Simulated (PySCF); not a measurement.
Gas-phase reaction: 3 SiH4 + 2 C3H6 (cyclic) = 3 (CH3)2SiH2

Computed with PySCF (xtb for GFN2) and rigid-rotor harmonic-oscillator thermochemistry at 1 bar. † marks an energy on the PBE0/def2-TZVP geometry and frequencies; other levels use their own. CCSD(T) freezes the core. All species are closed-shell singlets. CCSD(T) isn't extrapolated to the basis-set limit; its ΔH°(298 K) is -389.1 kJ in def2-SVP and -451.3 kJ in def2-TZVPP. The harmonic model lacks anharmonicity and excited electronic states, which grow with temperature; levels with a mode under 35 cm⁻¹ are left out. Internal rotation in (CH3)2SiH2 is treated as a harmonic vibration of one conformer, which makes the entropy rough.

ΔH° and ΔS° at 298 K: BLYP/def2-TZVP† -413 kJ, -196 J/K; CCSD(T)/def2-SVP† -389 kJ, -196 J/K; GFN2-xTB -59 kJ, -182 J/K; M06-2X/def2-TZVP† -442 kJ, -196 J/K.

Question: With the heat capacities included, give log10 K (1 bar) at 600, 1400, 1600, 1800, 2000 K from BLYP/def2-TZVP†, CCSD(T)/def2-SVP†, GFN2-xTB, M06-2X/def2-TZVP†.

Answer: 
```json
[
 {"T (K)": "600", "BLYP/def2-TZVP†": "26.0", "CCSD(T)/def2-SVP†": "24.0", "GFN2-xTB": "-4.0", "M06-2X/def2-TZVP†": "28.6"},
 {"T (K)": "1400", "BLYP/def2-TZVP†": "6.4", "CCSD(T)/def2-SVP†": "5.5", "GFN2-xTB": "-6.3", "M06-2X/def2-TZVP†": "7.5"},
 {"T (K)": "1600", "BLYP/def2-TZVP†": "4.6", "CCSD(T)/def2-SVP†": "3.9", "GFN2-xTB": "-6.4", "M06-2X/def2-TZVP†": "5.6"},
 {"T (K)": "1800", "BLYP/def2-TZVP†": "3.3", "CCSD(T)/def2-SVP†": "2.6", "GFN2-xTB": "-6.5", "M06-2X/def2-TZVP†": "4.1"},
 {"T (K)": "2000", "BLYP/def2-TZVP†": "2.2", "CCSD(T)/def2-SVP†": "1.6", "GFN2-xTB": "-6.6", "M06-2X/def2-TZVP†": "3.0"}
]
```
